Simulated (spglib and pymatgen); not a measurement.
## KY₂F₇ structure problem

```cif
data_F56K8Y16
_chemical_formula_sum 'K8 Y16 F56'
_space_group_name_H-M_alt 'C2/m'
_space_group_IT_number 12
_space_group_name_Hall '-C 2y'
_cell_length_a 14.28284
_cell_length_b 8.00068
_cell_length_c 11.94423
_cell_angle_alpha 90.000
_cell_angle_beta 125.380
_cell_angle_gamma 90.000
loop_
_space_group_symop_operation_xyz
  'x, y, z'
  '-x, -y, -z'
  '-x, y, -z'
  'x, -y, z'
  'x+1/2, y+1/2, z'
  '-x+1/2, -y+1/2, -z'
  '-x+1/2, y+1/2, -z'
  'x+1/2, -y+1/2, z'
loop_
_atom_site_label
_atom_site_type_symbol
_atom_site_symmetry_multiplicity
_atom_site_Wyckoff_symbol
_atom_site_fract_x
_atom_site_fract_y
_atom_site_fract_z
_atom_site_occupancy
K1 K 4 i 0.26310 0.00000 0.02110 1
K2 K 4 i 0.23260 0.00000 0.65270 1
Y1 Y 4 g 0.00000 0.25930 0.00000 1
Y2 Y 4 i 0.24040 0.00000 0.32120 1
Y3 Y 8 j 0.00220 0.23690 0.68200 1
F1 F 8 j 0.11760 0.23690 0.23750 1
F2 F 8 j 0.39720 0.26580 0.08300 1
F3 F 4 i 0.49550 0.00000 0.26390 1
F4 F 4 i 0.10540 0.00000 0.75170 1
F5 F 4 i 0.10590 0.50000 0.07430 1
F6 F 8 j 0.16340 0.33190 0.50070 1
F7 F 4 h 0.50000 0.32430 0.50000 1
F8 F 4 i 0.10520 0.00000 0.08730 1
F9 F 8 j 0.32570 0.17140 0.25920 1
F10 F 4 i 0.11320 0.00000 0.38200 1
```

Problem. Compute the powder pattern for neutron radiation (λ = 1.5401 Å).

Solution. Simulated powder pattern, neutron, λ = 1.5401 Å (kinematic, ideal powder, no thermal factors, coherent scattering alone; the 30 strongest lines at most, above 1 %, up to 2θ = 90°):

```csv
2θ (°),I/Imax (%),hkl
15.20,19,(200)
26.77,20,(-4 0 3)
27.01,35,(220)
36.88,18,(004)+(131)
38.03,17,(-2 2 4)
39.13,21,(-6 0 4)
41.01,32,(330)
41.81,18,(-6 0 1)
44.23,76,(-6 2 3)
45.11,100,(223)+(331)
45.29,48,(040)
45.44,14,(-6 2 4)
45.53,39,(-4 0 6)
45.59,16,(-3 3 4)
52.33,31,(620)
53.36,25,(-6 2 6)
53.39,23,(-4 4 3)
53.77,26,(043)
54.12,25,(-2 2 6)
57.02,16,(-8 2 3)+(-3 1 7)
58.12,18,(423)+(150)
63.88,19,(800)
66.17,44,(-4 4 6)
73.47,15,(-6 4 7)
81.73,37,(840)
82.63,31,(-10 2 9)
82.90,44,(-6 6 3)
83.15,14,(406)
83.52,46,(263)
84.49,29,(-2 2 9)
```

The structure is the DFT-relaxed one (GGA, GGA+U or r2SCAN) of Materials Project entry mp-1211492. Analysis: spglib and pymatgen, 0.01 Å.
